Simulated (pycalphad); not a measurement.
## Effect of Fe content in Ti-Fe

Computed with pycalphad from the COST 507 light-alloy database (1999), at 1 atm. These are 1990s assessments: newer ones move some temperatures and phases. Amounts are mole fractions of atoms. Diffusion is slow at the low end, where real alloys seldom reach equilibrium.

One of these alloys has its liquidus at 1506 °C, its solidus at 1331 °C, and holds hcp 0.83, FETI 0.17 at 397 °C. Which?
A. Ti-1.07Fe (at.%)
B. Ti-2.15Fe (at.%)
C. Ti-8.6Fe (at.%)
D. Ti-4.3Fe (at.%)
E. Ti-12.9Fe (at.%)
F. Ti-3.23Fe (at.%)

C, Ti-8.6Fe (at.%). The others: Ti-1.07Fe (at.%), liquidus 1650, solidus 1606; Ti-2.15Fe (at.%), liquidus 1631, solidus 1552; Ti-3.23Fe (at.%), liquidus 1612, solidus 1505; Ti-4.3Fe (at.%), liquidus 1592, solidus 1464; Ti-12.9Fe (at.%), liquidus 1412, solidus 1232

Database names, with the compositions (at.%) that they take in these runs: FETI: Ti 50 Fe 50.
